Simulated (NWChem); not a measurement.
System meant: C$_{3}$H$_{5}$FO; SMILES FC1COC1

Here is an NWChem input.

```
start job
memory heap 200 mb stack 900 mb global 1100 mb
geometry units angstroms noautoz
  F      0.272365     1.711255     0.000000
  C     -0.444208     0.551929     0.000000
  C     -0.011224    -0.494294     1.025172
  O      0.210285    -1.459270     0.000000
  C     -0.011224    -0.494294    -1.025172
  H     -1.516458     0.804384     0.000000
  H     -0.762646    -0.822901     1.762925
  H      0.915090    -0.199771     1.551765
  H      0.915090    -0.199771    -1.551765
  H     -0.762646    -0.822901    -1.762925
end
basis spherical
  * library def2-svp
end
dft
  xc xpbe96 cpbe96
  iterations 4
  mulliken
end
task dft energy
```

End of the output:

```
    Atom       Charge   Shell Charges
 -----------   ------   -------------------------------------------------------
    1 F    9     9.09   1.98  1.02  0.74  3.21  2.13  0.01
    2 C    6     5.95   1.96  0.61  0.30  1.88  1.02  0.18
    3 C    6     5.94   1.96  0.61  0.30  1.87  1.06  0.14
    4 O    8     8.18   1.97  0.93  0.61  2.73  1.91  0.03
    5 C    6     5.94   1.96  0.61  0.30  1.87  1.06  0.14
    6 H    1     0.98   0.65  0.27  0.07
    7 H    1     0.98   0.65  0.27  0.07
    8 H    1     0.98   0.64  0.27  0.07
    9 H    1     0.98   0.64  0.27  0.07
   10 H    1     0.98   0.65  0.27  0.07

 center of mass
 --------------
 x =   0.03631608 y =  -0.07321791 z =   0.00000000

 moments of inertia (a.u.)
 ------------------
         491.254983373301           0.000000000000           0.000000000000
           0.000000000000         164.133684361305           0.000000000000
           0.000000000000           0.000000000000         395.832679236326

     Multipole analysis of the density
     ---------------------------------

     L   x y z        total         alpha         beta         nuclear
     -   - - -        -----         -----         ----         -------
     0   0 0 0      0.000000    -20.000000    -20.000000     40.000000

     1   1 0 0     -0.440480     -0.220240     -0.220240      0.000000
     1   0 1 0     -0.161569     -0.080784     -0.080784     -0.000000
     1   0 0 1     -0.000000     -0.000000     -0.000000      0.000000

     2   2 0 0    -20.636384    -23.436301    -23.436301     26.236217
     2   1 1 0     -0.014559     -0.619623     -0.619623      1.224686
     2   1 0 1      0.000000      0.000000      0.000000      0.000000
     2   0 2 0    -26.187455   -102.779151   -102.779151    179.370848
     2   0 1 1      0.000000      0.000000      0.000000      0.000000
     2   0 0 2    -19.472275    -51.952349    -51.952349     84.432423

 ------------------------------------------------------------------------
 dft energy failed                                                                                  0
 ------------------------------------------------------------------------
 ------------------------------------------------------------------------
  current input line :
    23: task dft energy
 ------------------------------------------------------------------------
 ------------------------------------------------------------------------
 This type of error is most commonly associated with calculations not reaching convergence criteria
 ------------------------------------------------------------------------
 For more information see the NWChem manual at https://nwchemgit.github.io

0:dft energy failed:Received an Error in Communication
```

Q: Find the fault in this run and fix the input.

A: Convergence was not reached. Cause: the SCF was allowed too few iterations. This input runs:
```
start job
memory heap 200 mb stack 900 mb global 1100 mb
geometry units angstroms noautoz
  F      0.272365     1.711255     0.000000
  C     -0.444208     0.551929     0.000000
  C     -0.011224    -0.494294     1.025172
  O      0.210285    -1.459270     0.000000
  C     -0.011224    -0.494294    -1.025172
  H     -1.516458     0.804384     0.000000
  H     -0.762646    -0.822901     1.762925
  H      0.915090    -0.199771     1.551765
  H      0.915090    -0.199771    -1.551765
  H     -0.762646    -0.822901    -1.762925
end
basis spherical
  * library def2-svp
end
dft
  xc xpbe96 cpbe96
  iterations 150
  mulliken
end
task dft energy
```
It converges to -291.79127 Ha (PBE/def2-SVP).
